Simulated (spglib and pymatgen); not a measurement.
# K₂H₆PbO₆: one structure

A powder of K$_{2}$H$_{6}$PbO$_{6}$ is trigonal.

Simulated powder pattern, Cu Kα, λ = 1.54184 Å (kinematic, ideal powder, no thermal factors, no anomalous dispersion; the 18 strongest lines at most, above 1 %, up to 2θ = 90°):

```csv
2θ (°),I/Imax (%)
16.64,100
20.11,29
20.31,42
26.53,54
31.07,31
31.48,21
33.51,73
41.30,30
41.63,17
43.35,12
46.84,17
49.39,16
49.76,20
50.72,13
51.46,19
54.64,12
58.81,12
65.01,13
```

Q: What lattice and cell parameters give these lines?

A: Centring R, a = 6.719 Å, b = 6.719 Å, c = 13.249 Å, α = 90.00°, β = 90.00°, γ = 120.00°. Lines: 16.64° (1 0 -1 1), 20.11° (0003), 20.31° (0 1 -1 2), 26.53° (1 1 -2 0), 31.07° (1 0 -1 4), 31.48° (0 2 -2 1), 33.51° (2 -1 -1 3)+(1 1 -2 3), 41.30° (0 2 -2 4), 41.63° (3 -1 -2 1)+(2 1 -3 1), 43.35° (3 -2 -1 2)+(1 2 -3 2), 46.84° (3 0 -3 0), 49.39° (1 1 -2 6)+(2 -1 -1 6), 49.76° (3 -1 -2 4)+(2 1 -3 4), 50.72° (1 0 -1 7), 51.46° (0 3 -3 3)+(3 0 -3 3), 54.64° (2 2 -4 0), 58.81° (2 2 -4 3)+(4 -2 -2 3), 65.01° (2 1 -3 7)+(3 -1 -2 7). The structure behind the pattern has space group R-3, hexagonal axes (No. 148); the lines alone need not fix it.

Structure: Materials Project mp-643801, relaxed with DFT. (spglib and pymatgen; tolerance 0.01 Å.)
